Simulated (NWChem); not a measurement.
Isomers of C₂H₄Cl₂Si, each optimised at PBE0/def2-SVP with NWChem, gas phase unless a solvent is named. Flexible species stand in one conformer each, which need not be the lowest. 

A: [SiH3]C=C(Cl)Cl
B: Cl/C=C\[SiH2]Cl
C: C=C[SiH](Cl)Cl
D: C=C(Cl)[SiH2]Cl

Q: Rank them by dipole (D), PBE0/def2-SVP, lowest first.

A: A (0.72), B (1.74), D (2.18), C (2.34)
